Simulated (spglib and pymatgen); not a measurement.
**Tb(SiNi$_{5}$)$_{2}$: a form to analyse**

Space group P4/nmm, origin choice 1 (No. 129); a = 8.0960 Å, b = 8.0960 Å, c = 4.6340 Å, α = 90.00°, β = 90.00°, γ = 90.00°

```json
[
 {"atom": "Tb", "site": "2c", "symmetry": "4mm", "x": "0.0000", "y": "0.5000", "z": "0.2200"},
 {"atom": "Si", "site": "4e", "symmetry": "..2/m", "x": "0.2500", "y": "0.2500", "z": "0.5000"},
 {"atom": "Ni", "site": "4d", "symmetry": "..2/m", "x": "0.2500", "y": "0.2500", "z": "0.0000"},
 {"atom": "Ni", "site": "8i", "symmetry": ".m.", "x": "0.2745", "y": "0.0000", "z": "0.2712"},
 {"atom": "Ni", "site": "8i", "symmetry": ".m.", "x": "0.0000", "y": "0.1466", "z": "0.2381"}
]
```

Problem. Which reflections appear in the electron diffraction pattern down [010]?

Solution. one of each Friedel pair, out to 0.74 1/Å (kinematic intensities, thin crystal, no double diffraction; above 0.5 % of the strongest):

| hkl | g (1/Å) | d (Å) | I (%) |
|---|---|---|---|
| 001 | 0.216 | 4.634 | 0.7 |
| 301 | 0.429 | 2.332 | 32 |
| 3 0 -1 | 0.429 | 2.332 | 32 |
| 002 | 0.432 | 2.317 | 56 |
| 102 | 0.449 | 2.228 | 2.8 |
| 1 0 -2 | 0.449 | 2.228 | 2.8 |
| 400 | 0.494 | 2.024 | 100 |
| 202 | 0.497 | 2.011 | 52 |
| 2 0 -2 | 0.497 | 2.011 | 52 |
| 302 | 0.569 | 1.758 | 2.3 |
| 3 0 -2 | 0.569 | 1.758 | 2.3 |
| 402 | 0.656 | 1.524 | 4.0 |
| 4 0 -2 | 0.656 | 1.524 | 4.0 |
| 203 | 0.693 | 1.443 | 3.0 |
| 2 0 -3 | 0.693 | 1.443 | 3.0 |
| 600 | 0.741 | 1.349 | 5.1 |

Structure: Materials Project mp-21601, relaxed with DFT. Worked out with spglib and pymatgen to 0.01 Å.
